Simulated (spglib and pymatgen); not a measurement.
An unreduced description of a crystal follows.

```
Lu3Ga8Cu3
1.0
    4.22415     0.00000     0.00000
    2.11208     4.74606     6.09158
    0.00000     0.00000    12.18317
Cu Ga Lu
3 8 3
Cartesian
  3.09018   4.62997  17.68301
  3.09018   1.75225  11.59143
  5.20225   2.76164   5.49985
  3.09018   2.62182   7.10108
  0.97810   1.13621   7.41187
  3.09018   2.62182   3.89861
  0.97810   1.89206   9.99020
  0.97810   1.89206  13.19267
  3.09018   3.37768   9.67940
  3.09018   3.37768  13.50346
  0.97810   1.13621   3.58782
  5.20226   4.62997   7.82135
  5.20226   4.62997  11.59143
  5.20226   4.62997  15.36151
```

**Question.** Find the space group, the conventional cell and the occupied Wyckoff positions.

**Answer.** Orthorhombic, point group mmm, Pearson symbol oI28; the primitive cell holds 14 atoms. Sites, in one of the equivalent choices of origin:

Space group Immm (No. 71); a = 4.224 Å, b = 9.492 Å, c = 12.183 Å, α = 90.00°, β = 90.00°, γ = 90.00°

```
atom  site  symmetry       x       y       z
----  ----  --------  ------  ------  ------
Lu      2a       mmm  0.0000  0.0000  0.0000
Lu      4i       mm2  0.0000  0.0000  0.3095
Ga      8l       m..  0.0000  0.2884  0.1314
Ga      8l       m..  0.0000  0.3681  0.3431
Cu      2d       mmm  0.0000  0.5000  0.0000
Cu      4h       m2m  0.0000  0.1968  0.5000
```

Structure: Materials Project mp-1104253, relaxed with DFT. Worked out with spglib and pymatgen to 0.01 Å.
